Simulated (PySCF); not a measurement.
PySCF input for C4H5BO2, SMILES C=CB1OC=CO1, ωB97X-D3(BJ)/def2-SVP. 

```python
import numpy as np
from pyscf import gto, scf, dft
import os
os.environ['JAX_PLATFORMS'] = 'cpu'
from ase import Atoms, units
from ase.calculators.calculator import Calculator, all_changes
from sella import Sella

mol = gto.M(
    atom='''
    C    -0.34860966   -2.70508257    0.00000000
    C     0.55963996   -1.73578063    0.00000000
    B     0.22146771   -0.22095899   -0.00000000
    O    -1.04644125    0.32976134    0.00000000
    C    -0.86972400    1.67221863   -0.00000000
    C     0.44028507    1.95365263   -0.00000000
    O     1.15168762    0.80116619   -0.00000000
    H    -1.40204864   -2.47962044   -0.00000001
    H    -0.08089011   -3.74970798   -0.00000001
    H     1.60781706   -2.00817114    0.00000000
    H    -1.73662862    2.30152784   -0.00000000
    H     0.97289258    2.88329805    0.00000001
    ''',
    basis='def2-SVP',
    charge=0,
    spin=0,
    max_memory=1600,
    verbose=3,
)
mf = dft.RKS(mol, xc='wb97x-d3bj').density_fit(auxbasis='def2-universal-jkfit')
mf.grids.level = 3
mf.conv_tol = 1e-9
mf.max_cycle = 100
mf.kernel()
grad = mf.nuc_grad_method()
grad.grid_response = mol.nao <= 150
scan = grad.as_scanner()
scan.verbose = scan.base.verbose = 0
class SCF(Calculator):
    implemented_properties = ['energy', 'forces']
    def calculate(self, atoms=None, properties=None, system_changes=all_changes):
        super().calculate(atoms, properties, system_changes)
        e, g = scan(mol.set_geom_(self.atoms.positions, unit='Angstrom', inplace=False))
        assert scan.converged
        self.results = {'energy': float(e) * units.Hartree, 'forces': -np.asarray(g) * units.Hartree / units.Bohr}
atoms = Atoms(mol.elements, mol.atom_coords(unit='Angstrom'), calculator=SCF())
conv = Sella(atoms, order=0, internal=True, allow_fragments=True).run(fmax=0.002, steps=150)
mol_eq = mol.set_geom_(atoms.positions, unit='Angstrom', inplace=False)
print(mol_eq.tostring(format='xyz'))
mf.reset(mol_eq)
mf.verbose = 3
mf.kernel()
```

Program output:

```
converged SCF energy = -330.654756446366
     Step          Energy         fmax         cmax       rtrust          rho
Sella   0    -8997.574218       0.8654       0.0000       0.1000       1.0000
Sella   1    -8997.624890       0.8654       0.0000       0.1000       0.9237
Sella   2    -8997.626972       0.2145       0.0000       0.1000       1.4674
Sella   3    -8997.628099       0.1177       0.0000       0.1000       1.1895
Sella   4    -8997.628338       0.0385       0.0000       0.1000       1.4423
Sella   5    -8997.628460       0.0394       0.0000       0.1000       1.1481
Sella   6    -8997.628471       0.0219       0.0000       0.1000       1.2879
Sella   7    -8997.628474       0.0112       0.0000       0.1000       1.2547
Sella   8    -8997.628474       0.0046       0.0000       0.1000       1.2659
Sella   9    -8997.628474       0.0022       0.0000       0.1000       1.1689
12
XYZ from PySCF
C          -0.35767662       -2.68614117       -0.00000009
C           0.59377491       -1.74304696        0.00000023
B           0.24986926       -0.23021581        0.00000100
O          -1.03429337        0.29493636       -0.00000034
C          -0.87615696        1.66028947        0.00000012
C           0.42971549        1.96261909       -0.00000004
O           1.17132688        0.80456660       -0.00000025
H          -1.42044065       -2.41723597        0.00000013
H          -0.12188132       -3.75657420       -0.00000049
H           1.64695082       -2.04892256        0.00000002
H          -1.76660102        2.28616392       -0.00000001
H           0.95486031        2.91586416       -0.00000027
converged SCF energy = -330.656750315874
```

Self-consistency was reached.

Cost: around 2.1 core-minutes (rough).
